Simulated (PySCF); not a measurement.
Gas-phase reaction: 2 HI + 3 Si2H6 = SiI2 + 5 SiH4

Method: PySCF energies plus ideal-gas RRHO corrections (1 bar). † marks an energy on the PBE0/def2-TZVP geometry and frequencies; other levels use their own. CCSD(T) freezes the core. All species are closed-shell singlets. I: scalar-relativistic def2 core potential, no spin-orbit coupling. CCSD(T) isn't extrapolated to the basis-set limit; its ΔH°(298 K) is -31.9 kJ in def2-SVP and -22.7 kJ in def2-TZVPP. The harmonic model lacks anharmonicity and excited electronic states, which grow with temperature; levels with a mode under 35 cm⁻¹ are left out. Internal rotation in Si2H6 is treated as a harmonic vibration of one conformer, which makes the entropy rough. Soft modes under 120 cm⁻¹ make the harmonic entropy rough for SiI2.

ΔH° and ΔS° at 298 K: BLYP/def2-TZVP† -65 kJ, 110 J/K; CCSD(T)/def2-SVP† -32 kJ, 110 J/K; PBE/def2-SVP -12 kJ, 109 J/K; PBE/def2-TZVP† -18 kJ, 110 J/K; PBE0/def2-SVP† -1 kJ, 110 J/K.

With the heat capacities included, give log10 K (1 bar) at 500, 600, 1200, 1400, 2000 K from BLYP/def2-TZVP†, CCSD(T)/def2-SVP†, PBE/def2-SVP, PBE/def2-TZVP†, PBE0/def2-SVP†.


| T (K) | BLYP/def2-TZVP† | CCSD(T)/def2-SVP† | PBE/def2-SVP | PBE/def2-TZVP† | PBE0/def2-SVP† |
|---|---|---|---|---|---|
| 500 | 12.3 | 8.9 | 6.7 | 7.5 | 5.6 |
| 600 | 11.0 | 8.2 | 6.4 | 7.0 | 5.5 |
| 1200 | 7.5 | 6.0 | 5.1 | 5.5 | 4.7 |
| 1400 | 6.9 | 5.7 | 4.9 | 5.1 | 4.5 |
| 2000 | 5.7 | 4.8 | 4.3 | 4.5 | 4.0 |
